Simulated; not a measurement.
# Anchor groups on (CH=CH)3 between Au (111), adatom

How much does the anchor group change the conductance?

Set-up. Plane waves with PAW datasets, PBE, no spin-orbit coupling. The bridge and the tips are relaxed, the rest of the electrodes held; T(E) comes from matching to semi-infinite leads, and G is the program's own average at 300 K. Faces are 3×3 cells of 47 to 74 metal atoms in all. The error column is the largest term of the program's estimate.

Results:

| ends | G (G₀) | error term of G (%) |
| --- | --- | --- |
| amine ends | 0.049 | 38 |
| isocyanide ends | 0.10 | 48 |
| nitrile ends | 0.13 | 163 |
| direct metal-carbon ends | 0.13 | 142 |
| thiolate ends | 0.72 | 45 |

**Answer.** The conductance runs from 0.049 G₀ (amine ends) to 0.72 G₀ (thiolate ends), a factor of 15.

Caveats: One built geometry a row, whose anchor torsions and contact lengths can move G severalfold; rows with an error term over 50 % are rough, and junctions over 400 %, saturated chains with a gauche kink, phenylene ethynylenes twisted by over 30°, acetylide ends, chain electrodes and runs without the program's own G are left out. Semilocal functionals put frontier levels too near the Fermi level, so values are too high as a rule, most of all where a resonance reaches the Fermi level. No row is spin-polarised. Runs on some systems are kept out of this data set and are not in the table, so it may lack members of the series.

Measured cost of this study's runs, whether or not they are used above (SCF, transmission and DOS, PBE, k-mesh 4×4×1, cutoff 420 eV), all on 1 × NVIDIA GB200 (shared by up to 2 runs) with 16 threads of Arm Neoverse V2, shared host:

| formula | atoms | wall time |
| --- | --- | --- |
| H5Au37C3N | 92 | 3.2 min |
| H3Au37C4N | 90 | 7.2 min |
| H6Au47C8N2 | 63 | 3.6 min |
| H3Au37C3 | 86 | 7.5 min |
| H3Au37C3S | 88 | 2.9 min |
